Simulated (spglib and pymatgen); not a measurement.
Space group P6₃mc (No. 186); a = b = 4.580 Å, c = 7.405 Å, α = β = 90.00°, γ = 120.00°

| atom | site | symmetry | x | y | z |
|---|---|---|---|---|---|
| Tb | 2a | 3m. | 0.0000 | 0.0000 | 0.4959 |
| Cu | 2b | 3m. | 0.6667 | 0.3333 | 0.3242 |
| Pb | 2b | 3m. | 0.3333 | 0.6667 | 0.2258 |

Which lines does a powder of this crystal give with Ag Kα radiation (λ = 0.560885 Å)?

Simulated powder pattern, Ag Kα, λ = 0.560885 Å (kinematic, ideal powder, no thermal factors, no anomalous dispersion; the 30 strongest lines at most, above 1 %, up to 2θ = 30°):

| 2θ (°) | I/Imax (%) | hkl |
|---|---|---|
| 8.69 | 2.8 | (0002) |
| 9.20 | 42 | (1 0 -1 1) |
| 11.89 | 100 | (1 0 -1 2) |
| 14.07 | 80 | (1 1 -2 0) |
| 15.38 | 28 | (1 0 -1 3) |
| 16.56 | 3.4 | (1 1 -2 2) |
| 16.84 | 9.6 | (2 0 -2 1) |
| 17.43 | 8.0 | (0004) |
| 18.46 | 31 | (2 0 -2 2) |
| 19.25 | 2.5 | (1 0 -1 4) |
| 20.90 | 12 | (2 0 -2 3) |
| 22.01 | 9.4 | (2 1 -3 1) |
| 22.46 | 23 | (1 1 -2 4) |
| 23.29 | 32 | (2 1 -3 2) |
| 23.32 | 12 | (1 0 -1 5) |
| 23.92 | 1.3 | (2 0 -2 4) |
| 24.49 | 17 | (3 0 -3 0) |
| 25.28 | 13 | (2 1 -3 3) |
| 27.34 | 7.0 | (2 0 -2 5) |
| 27.53 | 5.7 | (1 0 -1 6) |
| 27.86 | 1.5 | (2 1 -3 4) |
| 28.35 | 10 | (2 2 -4 0) |
| 29.87 | 3.9 | (3 1 -4 1) |
| 29.92 | 2.1 | (1 1 -2 6) |

Coordinates from mp-20290 of the Materials Project (computed, not measured). Worked out with spglib and pymatgen to 0.01 Å.
